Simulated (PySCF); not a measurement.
Gas-phase reaction: C2F6 ⇌ CF2 + CF4

Computed with PySCF and rigid-rotor harmonic-oscillator thermochemistry at 1 bar. † marks an energy on the PBE0/def2-TZVP geometry and frequencies; other levels use their own. 6-31G* has spherical d functions here. All species are closed-shell singlets. B3LYP is the form with VWN-RPA correlation. The harmonic model lacks anharmonicity and excited electronic states, which grow with temperature; levels with a mode under 35 cm⁻¹ are left out. Internal rotation in C2F6 is treated as a harmonic vibration of one conformer, which makes the entropy rough.

ΔH° and ΔS° at 298 K: B3LYP/6-31G* 225 kJ, 168 J/K; B3LYP/def2-TZVP† 202 kJ, 171 J/K; BLYP/def2-TZVP† 184 kJ, 171 J/K.

Q: With the heat capacities included, give log10 K (1 bar) at 500, 800, 1000, 1200, 1800 K from B3LYP/6-31G*, B3LYP/def2-TZVP†, BLYP/def2-TZVP†.

A: 
| T (K) | B3LYP/6-31G* | B3LYP/def2-TZVP† | BLYP/def2-TZVP† |
|---|---|---|---|
| 500 | -14.7 | -12.2 | -10.4 |
| 800 | -6.1 | -4.4 | -3.3 |
| 1000 | -3.2 | -1.9 | -1.0 |
| 1200 | -1.3 | -0.2 | 0.6 |
| 1800 | 1.7 | 2.5 | 3.0 |
